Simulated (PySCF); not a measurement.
Gas-phase reaction: 2 In(CH3)3.NH3 + 2 C5H8 (cyclic) ⇌ 2 In(CH3)2NH2 + 3 C4H8 (isobutene)

Computed with PySCF and rigid-rotor harmonic-oscillator thermochemistry at 1 bar. † marks an energy on the PBE0/def2-TZVP geometry and frequencies; other levels use their own. MP2 and CCSD(T) freeze the core. All species are closed-shell singlets. In: scalar-relativistic def2 core potential, no spin-orbit coupling. Adducts (In(CH3)3.NH3) have no counterpoise correction, and HF, PBE, BLYP, B3LYP and PBE0 lack dispersion. Methyl groups turn as free rotors in In(CH3)2NH2. In(CH3)3.NH3, In(CH3)2NH2: computed as isolated molecules; such fragments, hydroxides, amides, oligomers or adducts are transient or little studied in the gas. MP2 isn't extrapolated to the basis-set limit; its ΔH°(298 K) is 92.7 kJ in def2-SVP and 74.0 kJ in def2-TZVPP. CCSD(T) isn't extrapolated to the basis-set limit. The harmonic model lacks anharmonicity and excited electronic states, which grow with temperature; levels with a mode under 35 cm⁻¹ are left out. Internal rotation in C4H8 (isobutene) is treated as a harmonic vibration of one conformer, which makes the entropy rough. Soft modes under 120 cm⁻¹ make the harmonic entropy rough for In(CH3)3.NH3, In(CH3)2NH2.

| level | ΔE electronic, kJ | ΔH°(298 K), kJ | ΔS°(298 K), J/K | ΔG°(1400 K), kJ |
|---|---|---|---|---|
| BLYP/def2-TZVP† | -12 | -31 | 130 | -190 |
| CCSD(T)/def2-SVP† | 98 | 79 | 130 | -80 |
| HF/def2-TZVP† | 21 | 2 | 130 | -157 |
| M06-2X/def2-TZVP† | 63 | 44 | 130 | -115 |
| MP2/def2-SVP† | 111 | 93 | 130 | -66 |
| PBE/def2-TZVP† | 49 | 30 | 130 | -129 |
| PBE0/def2-SVP† | 107 | 88 | 130 | -71 |
| PBE0/def2-TZVP | 72 | 54 | 130 | -106 |
| r2SCAN/def2-TZVP† | 59 | 41 | 130 | -118 |
| LDA/def2-TZVP† | 105 | 86 | 130 | -73 |
ΔH° is lowest at BLYP/def2-TZVP† and highest at MP2/def2-SVP†. No reference value is set beside these.
